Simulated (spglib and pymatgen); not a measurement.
A powder of Pr(MnGe)2 is tetragonal.

Simulated powder pattern, Cu Kα, λ = 1.54184 Å (kinematic, ideal powder, no thermal factors, no anomalous dispersion; the 18 strongest lines at most, above 1 %, up to 2θ = 90°):

```
2θ (°)  I/Imax (%)
------  ----------
30.12           30
32.19          4.6
32.21           83
34.25          100
43.11           58
44.66          8.8
46.18           44
54.82           36
58.72           11
62.61           18
65.01           31
67.34          6.7
71.03          5.6
72.17          7.8
73.34           20
81.23          8.2
83.38           15
87.93          9.6
```

Q: Index the lines and give the lattice centring and cell parameters.

A: Centring I, a = b = 4.1966 Å, c = 11.1248 Å, α = β = γ = 90.00°. Lines: 30.12° (110), 32.19° (004), 32.21° (103), 34.25° (112), 43.11° (200), 44.66° (114), 46.18° (105), 54.82° (213), 58.72° (116), 62.61° (220), 65.01° (215), 67.34° (008), 71.03° (310), 72.17° (303), 73.34° (312), 81.23° (305), 83.38° (208), 87.93° (323). The structure behind the pattern has space group I4/mmm (No. 139); the lines alone need not fix it.

The structure is the DFT-relaxed one (GGA, GGA+U or r2SCAN) of Materials Project entry mp-20542. Analysis: spglib and pymatgen, 0.01 Å.
